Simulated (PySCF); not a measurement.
Gas-phase reaction: 2 ZrCl₄.H₂O + ZrO₂ = 2 ZrCl₂(OH)₂ + ZrCl₄

Computed with PySCF (xtb for GFN2) and rigid-rotor harmonic-oscillator thermochemistry at 1 bar. S°(298 K) at PBE0/def2-TZVP differs from the NASA 1993 table for ZrO₂ (-6 J/mol/K); whether the harmonic model or the table's entry is off was not settled. † marks an energy on the PBE0/def2-TZVP geometry and frequencies; other levels use their own. All species are closed-shell singlets. Zr: scalar-relativistic def2 core potential, no spin-orbit coupling. Adducts (ZrCl₄.H₂O) have no counterpoise correction, and HF, PBE, BLYP, B3LYP and PBE0 lack dispersion. ZrCl₄.H₂O, ZrCl₂(OH)₂: computed as isolated molecules; such fragments, hydroxides, amides, oligomers or adducts are transient or little studied in the gas. The harmonic model lacks anharmonicity and excited electronic states, which grow with temperature; levels with a mode under 35 cm⁻¹ are left out. Soft modes under 120 cm⁻¹ make the harmonic entropy rough for ZrCl₄.H₂O, ZrCl₂(OH)₂, ZrCl₄.

| level | ΔE electronic, kJ | ΔH°(298 K), kJ | ΔS°(298 K), J/K | ΔG°(1200 K), kJ |
|---|---|---|---|---|
| GFN2-xTB | -515 | -521 | 25 | -559 |
| HF/def2-TZVP† | -657 | -668 | -1 | -676 |
| M06-2X/def2-TZVP† | -522 | -533 | -1 | -541 |
| PBE/def2-TZVP† | -482 | -493 | -1 | -502 |
| r2SCAN/def2-TZVP† | -506 | -517 | -1 | -526 |
| LDA/def2-TZVP† | -491 | -502 | -1 | -510 |
| ωB97M-V/def2-TZVP† | -531 | -542 | -1 | -550 |
ΔH° is lowest at HF/def2-TZVP† and highest at PBE/def2-TZVP†. No reference value is set beside these.
